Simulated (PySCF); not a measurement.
Gas-phase reaction: Zn + NH2 + 2 O2 = Zn(OH)2 + NO2

Energies from PySCF (xtb for GFN2), thermal terms from the rigid-rotor harmonic-oscillator model, ideal gas at 1 bar. † marks an energy on the PBE0/def2-TZVP geometry and frequencies; other levels use their own. 6-31G* has spherical d functions here. Open shells (unrestricted): NH2 (multiplicity 2), O2 (multiplicity 3), NO2 (multiplicity 2); the rest are closed-shell singlets. GFN2 has no spin-polarisation term. B3LYP is the form with VWN-RPA correlation. Zn: all electrons, no relativistic terms. Zn(OH)2: computed as isolated molecules; such fragments, hydroxides, amides, oligomers or adducts are transient or little studied in the gas. Warning, point group unlike the PBE0 one: Zn(OH)2 (GFN2-xTB).

GFN2-xTB gives ΔH°(298 K) = -1158 kJ.

What do B3LYP/6-31G*, HF/def2-TZVP†, PBE0/def2-TZVP give?

B3LYP/6-31G*: -669 kJ; HF/def2-TZVP†: -367 kJ; PBE0/def2-TZVP: -619 kJ. For scale, ΔH°(298 K) is -1158 kJ at this level, -638 kJ at ωB97M-V/def2-TZVP†, and runs from -1158 to -367 kJ over the 20 levels computed († marks an energy on the PBE0/def2-TZVP geometry).
